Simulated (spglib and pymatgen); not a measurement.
Space group P4₂/nbc, origin choice 1 (No. 133); a = b = 9.290 Å, c = 4.629 Å, α = β = γ = 90.00°

| atom | site | symmetry | x | y | z |
|---|---|---|---|---|---|
| V | 8j | ..2 | 0.0896 | 0.4104 | 0.0000 |
| V | 8j | ..2 | 0.2969 | 0.2031 | 0.0000 |
| V | 8h | .2. | 0.1476 | 0.0000 | 0.2500 |
| S | 8i | .2. | 0.0000 | 0.2091 | 0.2500 |

### Question
List the spots of the zero-order Laue zone for the beam along [111].

### Answer
one of each Friedel pair, out to 0.79 1/Å (kinematic intensities, thin crystal, no double diffraction; above 0.5 % of the strongest):

```json
[
 {"hkl": "3 -2 -1", "g (1/Å)": "0.444", "d (Å)": "2.251", "I (%)": "37"},
 {"hkl": "2 -3 1", "g (1/Å)": "0.444", "d (Å)": "2.251", "I (%)": "37"},
 {"hkl": "3 -3 0", "g (1/Å)": "0.457", "d (Å)": "2.190", "I (%)": "100"},
 {"hkl": "1 1 -2", "g (1/Å)": "0.458", "d (Å)": "2.183", "I (%)": "57"},
 {"hkl": "2 0 -2", "g (1/Å)": "0.483", "d (Å)": "2.072", "I (%)": "13"},
 {"hkl": "0 2 -2", "g (1/Å)": "0.483", "d (Å)": "2.072", "I (%)": "13"},
 {"hkl": "3 -1 -2", "g (1/Å)": "0.550", "d (Å)": "1.818", "I (%)": "6.8"},
 {"hkl": "1 -3 2", "g (1/Å)": "0.550", "d (Å)": "1.818", "I (%)": "6.8"},
 {"hkl": "5 -4 -1", "g (1/Å)": "0.722", "d (Å)": "1.384", "I (%)": "1.0"},
 {"hkl": "4 -5 1", "g (1/Å)": "0.722", "d (Å)": "1.384", "I (%)": "1.0"},
 {"hkl": "5 -5 0", "g (1/Å)": "0.761", "d (Å)": "1.314", "I (%)": "12"},
 {"hkl": "5 -3 -2", "g (1/Å)": "0.762", "d (Å)": "1.312", "I (%)": "8.5"},
 {"hkl": "3 -5 2", "g (1/Å)": "0.762", "d (Å)": "1.312", "I (%)": "8.5"},
 {"hkl": "4 -1 -3", "g (1/Å)": "0.785", "d (Å)": "1.273", "I (%)": "12"},
 {"hkl": "1 -4 3", "g (1/Å)": "0.785", "d (Å)": "1.273", "I (%)": "12"}
]
```

Coordinates from mp-555283 of the Materials Project (computed, not measured). (spglib and pymatgen; tolerance 0.01 Å.)
